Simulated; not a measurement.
# S on Cu(100): change of the work function

Wanted: Δφ(θ) for S/Cu(100), starting from the hollow site.

Method: plane-wave DFT, PBE, built-in PAW.

**1. Starting point**

The cell holds 4 atoms: 4 Cu. Cell: a = 2.553 Å, b = 2.553 Å, c = 23.415 Å, α = 90.0°, β = 90.0°, γ = 90.0°. Vacuum lies along c.

**2. The clean slab**

The bare slab comes first, as the zero from which every change is counted. The two lowest layers are held at bulk places and the upper ones relax. The dipole correction removes the false field that a one-sided slab makes across the periodic vacuum, so each face gets a flat vacuum level of its own.

input.yaml reads:

```yaml
crystal:
  lattice:
    - [2.5526554801, 0.0, 0.0]
    - [0.0, 2.5526554801, 0.0]
    - [0.0, 0.0, 23.415]
  atoms:
    - { symbol: Cu, position: [0.5, 0.5, 0.3843689942] }
    - { symbol: Cu, position: [0.0, 0.0, 0.4614563314] }
    - { symbol: Cu, position: [0.5, 0.5, 0.5385436686] }
    - { symbol: Cu, position: [0.0, 0.0, 0.6156310058] }
kpoints:
  mp_grid: { grid: [12, 12, 1] }
hamiltonian:
  xc: pbe
scf:
  occupations: { method: fermi_dirac, width: 0.1 }
  convergence: { dr2_threshold: 1.0e-08 }
efield:
  axis: 3
  dipole_correction: true
  ramp_position: 0.97
  ramp_width: 0.06
relax:
  f_tol: 0.02
  max_steps: 60
  constraints: [{ sites: [0, 1] }]
output:
  write_potential: true
  write_density: true
  volumetric_format: npy
```

The run is started by

```sh
$ dft run input.yaml --threads 4 --pin off --max-ram 6144MiB --backend cpu --events-out ev --progress --plain --runs-dir out
```

Numbers of over 12 decimals in the logs are rounded to 6 here.

The program printed:

```text
Engine: dft, x86_64-unknown-linux-gnu
Pseudopotentials: kind: paw
Pseudopotential: Cu, paw, valence charge 19, recommended cutoff 420 eV (normal), Cu.paw
Functional definition: PBE
  parameter kappa = 0.804
  parameter beta = 0.066725
  exchange = pbe_x(kappa = kappa, mu = beta*pi^2/3)
  correlation = pbe_c(beta = beta)
Crystal: 4 atoms, lattice volume = 152.573 Å³
Basis set: ecut = 420 eV, 3011 PW (Γ), exchange–correlation on 36×36×320 points (8 copies of the dense FFT grid, shifted against one another)
Bands: 46, of which v1, the nominal top of the filled ones, is band 38 counted from 1 (37 counted from 0)
Symmetry: 8 space group operations
k-points: 28 of 144
Non-local potential: Cu, projectors of the file, l = 0: 3, l = 1: 2, l = 2: 3, l = 3: 1
PAW form: soft (Blöchl's): semilocal exchange-correlation on the pseudo side does not see the compensation charge
PAW one-centre angular grid: Cu, 590 points (default); XC on 64 Gauss nodes
Initial density: superposition of atomic densities (neutral atoms: chi_scale 0, normalization atom), corrected by the library's trained network
Initial wavefunctions: pseudopotential atomic-orbital guess
Functional: x = pbe(κ = 0.804, μ = 0.219515), c = pbe(β = 0.066725)
SCF iter   1: F=—  HF=-26499.487320 eV  |F-HF|=—  |Δ(HF+E_count)|=         —  Δρ=1.44e-3  dr2=1.11e-2  ethr=1.77e-3  p=0.000 e·Å  D=5.79e-14 V/Å  ΔV_dip=-0.00 eV  dr2_dipole=9.35e-9  V_vac-E_F(+/−)=4.49/4.49 eV  ⟨swp⟩=8.7  Hψ=5648  notcnv=0  defer=4
efield: sawtooth ramp at fractional position 0.9700 (set: `efield.ramp_position`, or a place that a band, a saddle search or an elastic batch's reference lends), width 0.0600; the density the first Hamiltonian is built on has a dipole p = 0.000 e·Å; the dipole correction subtracts the counter field D = 5.79e-14 V/Å, which shifts the + side's vacuum level by -0.00 eV against the − side's; the planar-averaged density in the ramp window peaks in size at 3.2e-5 e/Å³
preconditioner: auto → LDOS  [metal: Δε(μ)=0.060 eV  Ē_g=8.062 eV  σ=0.100 eV  W_gap=0.15  n_scr=18 (ndim 8)  ℏωp=19.9 eV  f_vac=0.639  D(μ)=1.29/eV (n_scr^D=8)  β→1.0]
SCF iter   2: F=—  HF=-26499.492243 eV  |F-HF|=—  |Δ(HF+E_count)|=   4.92e-3  Δρ=1.83e-3  dr2=4.23e-3  ethr=1.46e-5  p=-0.000 e·Å  D=-6.14e-6 V/Å  ΔV_dip=0.00 eV  dr2_dipole=9.00e-8  V_vac-E_F(+/−)=4.58/4.58 eV  ⟨swp⟩=2.9  Hψ=2867  notcnv=0  defer=39
SCF iter   3: F=—  HF=-26499.491945 eV  |F-HF|=—  |Δ(HF+E_count)|=   2.98e-4  Δρ=1.46e-3  dr2=1.64e-3  ethr=5.57e-6  p=-0.000 e·Å  D=-3.99e-5 V/Å  ΔV_dip=0.00 eV  dr2_dipole=2.09e-7  V_vac-E_F(+/−)=4.57/4.57 eV  ⟨swp⟩=2.5  Hψ=2210  notcnv=0  defer=39
SCF iter   4: F=—  HF=-26499.491523 eV  |F-HF|=—  |Δ(HF+E_count)|=   4.22e-4  Δρ=1.91e-4  dr2=1.24e-4  ethr=2.16e-6  p=0.000 e·Å  D=2.29e-5 V/Å  ΔV_dip=-0.00 eV  dr2_dipole=3.74e-9  V_vac-E_F(+/−)=4.57/4.57 eV  ⟨swp⟩=2.0  Hψ=1832  notcnv=0  defer=39
SCF iter   5: F=—  HF=-26499.491528 eV  |F-HF|=—  |Δ(HF+E_count)|=   4.89e-6  Δρ=1.10e-4  dr2=2.44e-5  ethr=1.63e-7  p=-0.000 e·Å  D=-1.13e-5 V/Å  ΔV_dip=0.00 eV  dr2_dipole=1.49e-9  V_vac-E_F(+/−)=4.58/4.58 eV  ⟨swp⟩=2.1  Hψ=1761  notcnv=0  defer=39
SCF iter   6: F=—  HF=-26499.491522 eV  |F-HF|=—  |Δ(HF+E_count)|=   6.16e-6  Δρ=1.05e-4  dr2=1.04e-5  ethr=3.21e-8  p=0.000 e·Å  D=2.18e-5 V/Å  ΔV_dip=-0.00 eV  dr2_dipole=1.22e-8  V_vac-E_F(+/−)=4.58/4.58 eV  ⟨swp⟩=2.0  Hψ=1843  notcnv=0  defer=39
SCF iter   7: F=—  HF=-26499.491512 eV  |F-HF|=—  |Δ(HF+E_count)|=   1.00e-5  Δρ=2.78e-5  dr2=8.10e-7  ethr=1.37e-8  p=0.000 e·Å  D=4.92e-6 V/Å  ΔV_dip=-0.00 eV  dr2_dipole=2.22e-11  V_vac-E_F(+/−)=4.58/4.58 eV  ⟨swp⟩=2.1  Hψ=1730  notcnv=0  defer=39
SCF iter   8: F=—  HF=-26499.491526 eV  |F-HF|=—  |Δ(HF+E_count)|=   1.46e-5  Δρ=2.01e-5  dr2=4.10e-7  ethr=1.07e-9  p=0.000 e·Å  D=3.53e-6 V/Å  ΔV_dip=-0.00 eV  dr2_dipole=2.40e-9  V_vac-E_F(+/−)=4.58/4.58 eV  ⟨swp⟩=2.0  Hψ=1851  notcnv=0  defer=39
SCF iter   9: F=—  HF=-26499.491526 eV  |F-HF|=—  |Δ(HF+E_count)|=   1.27e-7  Δρ=8.58e-6  dr2=8.09e-8  ethr=5.39e-10  p=0.000 e·Å  D=5.29e-7 V/Å  ΔV_dip=-0.00 eV  dr2_dipole=3.77e-10  V_vac-E_F(+/−)=4.58/4.58 eV  ⟨swp⟩=2.0  Hψ=1812  notcnv=0  defer=39
SCF iter  10: F=-26499.491526 eV  HF=-26499.491526 eV  |F-HF|=5.54e-8  |Δ(HF+E_count)|=   3.79e-8  Δρ=1.15e-6  dr2=1.63e-9  ethr=1.32e-11  p=0.000 e·Å  D=2.43e-7 V/Å  ΔV_dip=-0.00 eV  dr2_dipole=8.16e-12  V_vac-E_F(+/−)=4.58/4.58 eV  ⟨swp⟩=8.1  Hψ=9207  notcnv=0
SCF 1 converged in 10 iterations: F = -26499.491526 eV  dr2 = 1.63e-9
  greatest PAW one-centre occupation: 1.000 electrons in one spin orbital (limit 2), on the Cu atom at site 3 (counted from 0), in its partial waves of l = 0
relax step   1: F+E_penalty+E_count = -26499.49152650 eV  Δ(F+E_penalty+E_count) = +0.000e0 eV  max|allowed force component| = 2.181e-1 eV/Å  Δτ_max = 0.0000 Å  (10 SCF iters, accepted)
Initial density: handed on by an earlier stage of this run
Initial wavefunctions: those handed on with the density
iter 1 solved again at ethr=4.94e-7 eV; its pass at ethr=3.10e-3 eV (dr2=3.76e-4 eV) is discarded
SCF iter   1: F=—  HF=-26499.493645 eV  |F-HF|=—  |Δ(HF+E_count)|=         —  Δρ=7.18e-4  dr2=3.81e-4  ethr=4.94e-7  p=0.000 e·Å  D=6.51e-7 V/Å  ΔV_dip=-0.00 eV  dr2_dipole=5.33e-7  V_vac-E_F(+/−)=4.58/4.58 eV  ⟨swp⟩=2.8  Hψ=4247  notcnv=0  defer=52
efield: sawtooth ramp at fractional position 0.9700 (set: `efield.ramp_position`, or a place that a band, a saddle search or an elastic batch's reference lends), width 0.0600; the density the first Hamiltonian is built on has a dipole p = 0.000 e·Å; the dipole correction subtracts the counter field D = 6.51e-7 V/Å, which shifts the + side's vacuum level by -0.00 eV against the − side's; the planar-averaged density in the ramp window peaks in size at 2.3e-5 e/Å³
preconditioner: auto → LDOS  [metal: Δε(μ)=0.090 eV  Ē_g=8.129 eV  σ=0.100 eV  W_gap=0.22  n_scr=18 (ndim 8)  ℏωp=19.9 eV  f_vac=0.638  D(μ)=1.28/eV (n_scr^D=8)  β→1.0]
SCF iter   2: F=—  HF=-26499.493463 eV  |F-HF|=—  |Δ(HF+E_count)|=   1.81e-4  Δρ=1.93e-4  dr2=8.92e-5  ethr=4.94e-7  p=0.000 e·Å  D=2.69e-4 V/Å  ΔV_dip=-0.01 eV  dr2_dipole=1.27e-5  V_vac-E_F(+/−)=4.58/4.58 eV  ⟨swp⟩=2.1  Hψ=2198  notcnv=0  defer=52
SCF iter   3: F=—  HF=-26499.493459 eV  |F-HF|=—  |Δ(HF+E_count)|=   4.11e-6  Δρ=1.84e-4  dr2=3.53e-5  ethr=1.17e-7  p=0.000 e·Å  D=1.03e-4 V/Å  ΔV_dip=-0.00 eV  dr2_dipole=5.88e-7  V_vac-E_F(+/−)=4.58/4.58 eV  ⟨swp⟩=2.0  Hψ=1859  notcnv=0  defer=52
SCF iter   4: F=—  HF=-26499.493454 eV  |F-HF|=—  |Δ(HF+E_count)|=   5.56e-6  Δρ=9.12e-5  dr2=8.65e-6  ethr=4.64e-8  p=0.000 e·Å  D=1.63e-4 V/Å  ΔV_dip=-0.00 eV  dr2_dipole=1.04e-7  V_vac-E_F(+/−)=4.58/4.58 eV  ⟨swp⟩=2.0  Hψ=1849  notcnv=0  defer=52
SCF iter   5: F=—  HF=-26499.493458 eV  |F-HF|=—  |Δ(HF+E_count)|=   4.49e-6  Δρ=2.20e-5  dr2=5.03e-7  ethr=1.14e-8  p=0.000 e·Å  D=1.56e-4 V/Å  ΔV_dip=-0.00 eV  dr2_dipole=1.16e-8  V_vac-E_F(+/−)=4.58/4.58 eV  ⟨swp⟩=2.0  Hψ=1786  notcnv=0  defer=52
SCF iter   6: F=—  HF=-26499.493458 eV  |F-HF|=—  |Δ(HF+E_count)|=   2.31e-7  Δρ=1.23e-5  dr2=1.50e-7  ethr=6.62e-10  p=0.000 e·Å  D=1.63e-4 V/Å  ΔV_dip=-0.00 eV  dr2_dipole=2.73e-9  V_vac-E_F(+/−)=4.58/4.58 eV  ⟨swp⟩=2.0  Hψ=1850  notcnv=0  defer=52
SCF iter   7: F=-26499.493458 eV  HF=-26499.493458 eV  |F-HF|=7.93e-9  |Δ(HF+E_count)|=   8.21e-8  Δρ=2.24e-6  dr2=5.35e-9  ethr=1.32e-11  p=0.000 e·Å  D=1.65e-4 V/Å  ΔV_dip=-0.00 eV  dr2_dipole=6.31e-12  V_vac-E_F(+/−)=4.58/4.58 eV  ⟨swp⟩=8.2  Hψ=9392  notcnv=0
SCF 2 converged in 7 iterations: F = -26499.493458 eV  dr2 = 5.35e-9
  greatest PAW one-centre occupation: 1.000 electrons in one spin orbital (limit 2), on the Cu atom at site 0 (counted from 0), in its partial waves of l = 0
relax step   2: F+E_penalty+E_count = -26499.49345845 eV  Δ(F+E_penalty+E_count) = -1.932e-3 eV  max|allowed force component| = 1.395e-1 eV/Å  Δτ_max = 0.0117 Å  (7 SCF iters, accepted)
SCF iter   1: F=—  HF=-26499.495289 eV  |F-HF|=—  |Δ(HF+E_count)|=         —  Δρ=1.19e-3  dr2=9.92e-4  ethr=1.36e-5  p=0.000 e·Å  D=1.65e-4 V/Å  ΔV_dip=-0.00 eV  dr2_dipole=3.15e-9  V_vac-E_F(+/−)=4.58/4.58 eV  ⟨swp⟩=3.2  Hψ=3121  notcnv=0  defer=52
efield: sawtooth ramp at fractional position 0.9700 (set: `efield.ramp_position`, or a place that a band, a saddle search or an elastic batch's reference lends), width 0.0600; the density the first Hamiltonian is built on has a dipole p = 0.000 e·Å; the dipole correction subtracts the counter field D = 1.65e-4 V/Å, which shifts the + side's vacuum level by -0.00 eV against the − side's; the planar-averaged density in the ramp window peaks in size at 2.2e-5 e/Å³
preconditioner: auto → LDOS  [metal: Δε(μ)=0.088 eV  Ē_g=8.129 eV  σ=0.100 eV  W_gap=0.21  n_scr=18 (ndim 8)  ℏωp=19.9 eV  f_vac=0.638  D(μ)=1.29/eV (n_scr^D=8)  β→1.0]
SCF iter   2: F=—  HF=-26499.494821 eV  |F-HF|=—  |Δ(HF+E_count)|=   4.68e-4  Δρ=3.85e-4  dr2=2.55e-4  ethr=1.31e-6  p=0.000 e·Å  D=5.86e-4 V/Å  ΔV_dip=-0.01 eV  dr2_dipole=3.47e-5  V_vac-E_F(+/−)=4.57/4.58 eV  ⟨swp⟩=2.0  Hψ=2546  notcnv=0  defer=52
SCF iter   3: F=—  HF=-26499.494792 eV  |F-HF|=—  |Δ(HF+E_count)|=   2.89e-5  Δρ=4.05e-4  dr2=1.71e-4  ethr=3.36e-7  p=0.000 e·Å  D=4.58e-4 V/Å  ΔV_dip=-0.01 eV  dr2_dipole=3.20e-6  V_vac-E_F(+/−)=4.57/4.58 eV  ⟨swp⟩=2.2  Hψ=2080  notcnv=0  defer=52
SCF iter   4: F=—  HF=-26499.494770 eV  |F-HF|=—  |Δ(HF+E_count)|=   2.21e-5  Δρ=6.85e-5  dr2=6.36e-6  ethr=2.25e-7  p=0.000 e·Å  D=4.56e-4 V/Å  ΔV_dip=-0.01 eV  dr2_dipole=2.49e-7  V_vac-E_F(+/−)=4.57/4.58 eV  ⟨swp⟩=2.0  Hψ=1803  notcnv=0  defer=52
SCF iter   5: F=—  HF=-26499.494796 eV  |F-HF|=—  |Δ(HF+E_count)|=   2.60e-5  Δρ=2.59e-5  dr2=9.68e-7  ethr=8.37e-9  p=0.000 e·Å  D=4.76e-4 V/Å  ΔV_dip=-0.01 eV  dr2_dipole=9.10e-8  V_vac-E_F(+/−)=4.57/4.58 eV  ⟨swp⟩=2.9  Hψ=1992  notcnv=0  defer=52
SCF iter   6: F=—  HF=-26499.494796 eV  |F-HF|=—  |Δ(HF+E_count)|=   1.95e-7  Δρ=7.49e-6  dr2=6.43e-8  ethr=1.27e-9  p=0.000 e·Å  D=4.75e-4 V/Å  ΔV_dip=-0.01 eV  dr2_dipole=4.68e-9  V_vac-E_F(+/−)=4.57/4.58 eV  ⟨swp⟩=2.0  Hψ=1717  notcnv=0  defer=52
SCF iter   7: F=—  HF=-26499.494796 eV  |F-HF|=—  |Δ(HF+E_count)|=   2.24e-7  Δρ=3.81e-6  dr2=1.47e-8  ethr=1.32e-11  p=0.000 e·Å  D=4.89e-4 V/Å  ΔV_dip=-0.01 eV  dr2_dipole=1.13e-10  V_vac-E_F(+/−)=4.57/4.58 eV  ⟨swp⟩=9.8  Hψ=8995  notcnv=0
SCF iter   8: F=—  HF=-26499.494796 eV  |F-HF|=—  |Δ(HF+E_count)|=   7.59e-8  Δρ=3.61e-6  dr2=1.52e-8  ethr=1.32e-11  p=0.000 e·Å  D=4.94e-4 V/Å  ΔV_dip=-0.01 eV  dr2_dipole=3.72e-10  V_vac-E_F(+/−)=4.57/4.58 eV  ⟨swp⟩=9.1  Hψ=8386  notcnv=0
SCF iter   9: F=-26499.494796 eV  HF=-26499.494796 eV  |F-HF|=1.20e-9  |Δ(HF+E_count)|=   1.28e-8  Δρ=1.23e-6  dr2=2.58e-9  ethr=1.32e-11  p=0.000 e·Å  D=4.96e-4 V/Å  ΔV_dip=-0.01 eV  dr2_dipole=1.01e-10  V_vac-E_F(+/−)=4.57/4.58 eV  ⟨swp⟩=6.8  Hψ=8432  notcnv=0
SCF 3 converged in 9 iterations: F = -26499.494796 eV  dr2 = 2.58e-9
relax step   3: F+E_penalty+E_count = -26499.49479638 eV  Δ(F+E_penalty+E_count) = -1.338e-3 eV  max|allowed force component| = 2.096e-3 eV/Å  Δτ_max = 0.0196 Å  (9 SCF iters, accepted)
NSCF: frozen V_eff on 28 k-points
the band table was solved once a step of the walk had ended and its energy, with any forces and stress, was formed, with the checks that follow a solve (6803 applications of the Hamiltonian). They found nothing against the state; the energy, forces and stress were not computed again (output.eigenvalues in the input reference)
WARN: The output density's exchange-correlation potential varies sharply where the density is thin. Do not read a vacuum level from v_tot or v_xc, or from such a field of the output density. On a cell that repeats whose density bears no net charge and no dipole along the vacuum's axis use v_es (v_loc + v_h of the components); under efield.dipole_correction with no amplitude use v_es + v_field, which holds any externa [...]
SCF converged after 9 iterations
Free energy (F): -26499.494796 eV
Harris-Foulkes:  -26499.494796 eV  (|F-HF|=1.20e-9)
Internal energy: -26499.450325 eV  (E = F + TS)
E sigma→0 (E₀):  -26499.472561 eV
Entropy (-TS):   -0.044472 eV (-11.118 meV/atom)
Fermi energy:    2.077824 eV
Dipole field:    D = 0.000480 V/Å  (p = 0.000405 e·Å, saw-weighted, corrected)
Work function:   Φ+ = 4.5707 eV   Φ− = 4.5819 eV
Levels:          The Fermi level and band energies are counted from a zero that moves with the ramp; work functions are not
--- Per-component energies (eV) ---
  E_band       = -2536.166482
  E_kinetic    = 1198.309529
  E_local      = -168854.319009  (includes V_loc(G=0)·N_el)
  E_nonlocal   = 1567.140430
  E_hartree    = 82915.851882
  E_xc         = -355.051920
  E_vxc        = -457.887175  (∫ρ·V_xc dr)
  E_paw        = -6658.907342  (= ΣΔE_a)
  E_vpaw       = -1821.114879  (= ΣTr[D̂ρ^β])
  E_aug_tail   = 0.001125  (compensation charges beyond the density's cutoff)
  E_efield     = 0.000000  (sawtooth field / dipole correction)
  E_vefield    = -0.000313  (∫n·V_field dr)
  E_ewald      = 63687.524979
  E_smearing   = -0.044472  (= −TS)
  E_closure    = -0.000000  (closes the sum)
  Σ components = -26499.494796   (vs F -26499.494796, Δ=0.00e0)
--- Forces (eV/Å), atoms counted from 1 ---
  atom   1  Cu     0.00000000     0.00000000     0.10441412
  atom   2  Cu    -0.00000000     0.00000000    -0.10661308
  atom   3  Cu     0.00000000     0.00000000     0.00010998
  atom   4  Cu    -0.00000000     0.00000000     0.00209610
  max |Σ_I F_I| component: 7.12e-6 eV/Å
--- Band table (eV; the first three rows and the last of 28) ---
  k-point 0: bands = [... 34 lower, 0.3997, 0.6183, 0.6474, 0.6474, 0.6479, 1.6164, 3.1949, 6.4525, ... 4 higher]
  k-point 1: bands = [... 34 lower, 0.4671, 0.5052, 0.5494, 0.6055, 0.6780, 1.9009, 3.5303, 6.6065, ... 4 higher]
  k-point 2: bands = [... 34 lower, 0.4625, 0.4862, 0.5546, 0.6159, 0.6727, 2.5350, 4.3478, 7.0666, ... 4 higher]
  k-point 27: bands = [... 34 lower, 1.0039, 1.0231, 4.5597, 4.5597, 6.7457, 6.7457, 9.5125, 9.5174, ... 4 higher]
--- Relaxed structure (3 steps of the walk, 3 accepted, 0 SCFs on fresh bases) ---
  F+E_penalty+E_count = -26499.49479638 eV   max|allowed force component| = 2.096e-3 eV/Å
  atoms:
    - { symbol: Cu, position: [0.5, 0.5, 0.384369] }
    - { symbol: Cu, position: [0.0, 0.0, 0.461456] }
    - { symbol: Cu, position: [0.5, 0.5, 0.539882] }
    - { symbol: Cu, position: [0, 0.0, 0.615758] }
```

Elapsed: 19 s, on 4 threads of Intel Xeon Platinum 8259CL at 2.50GHz (Skylake/Cascade Lake), shared host; peak memory 0.58 GiB; 60 s of CPU time.

The steps of the relaxation:

```csv
step,energy less that of the first step (eV),largest force component (eV/Å)
1,0.0000,0.2181
2,-0.0019,0.1395
3,-0.0033,0.0021
```

Forces are held to the 8 operations that the run works with; a distortion that breaks them can't arise in this run.

The atoms that moved most (Å):

```csv
atom,dx,dy,dz,length
Cu3,0.000,0.000,0.031,0.031
```

Numbers from this step:

* energy at zero smearing: -26499.4726 eV
* work function, upper face: 4.571 eV
* dipole along the normal: 4.05e-4 e·Å

Running mean over 1.805 Å of the planar mean; the ramp of the sawtooth is left out. The electron's electrostatic potential energy less the Fermi level by z:

z (Å), electron's electrostatic potential energy less the Fermi level (eV) and a bar from the least value:
```
      3.0       4.58 ##############################
      3.5       4.58 ##############################
      4.0       4.58 ##############################
      4.5       4.58 ##############################
      5.0       4.58 ##############################
      5.5       4.57 ##############################
      6.0       4.54 ##############################
      6.5       4.45 ##############################
      7.0       4.10 #############################
      7.5       2.70 ##########################
      8.0      -1.44 #################
      8.5      -6.20 ######
      9.0      -8.30 ##
      9.5      -8.63 #
     10.0      -8.72 #
     10.5      -8.78 
     11.0      -8.72 #
     11.5      -8.54 #
     12.0      -8.55 #
     12.5      -8.77 
     13.0      -8.94 
     13.5      -9.00 
     14.0      -8.80 
     14.5      -8.20 ##
     15.0      -5.53 ########
     15.5      -0.62 ###################
     16.0       3.08 ###########################
     16.5       4.18 #############################
     17.0       4.46 ##############################
     17.5       4.54 ##############################
     18.0       4.56 ##############################
     18.5       4.57 ##############################
     19.0       4.57 ##############################
     19.5       4.57 ##############################
     20.0       4.57 ##############################
```

The relaxation took 3 steps and lowered the energy by 0.0033 eV; the largest force on the free atoms ends at 0.0021 eV/Å.

The work function of the upper face is 4.57 eV.

[end of part 1 of 3]

[Logs are printed without paths, hosts, clocks, repeated set-up lines and the standing remarks that a program may print on its own settings, such as how far it seeks lower states.]

[Hosts, paths, dates, database ids (printed as entryN), source tags and the programs' standing remarks are cut or masked in the printed files.]

[Maps of the electrostatic potential energy from the program leave out the sawtooth potential of an applied field or a dipole correction, so their vacuum need not be flat; planar profiles and work functions include it.]
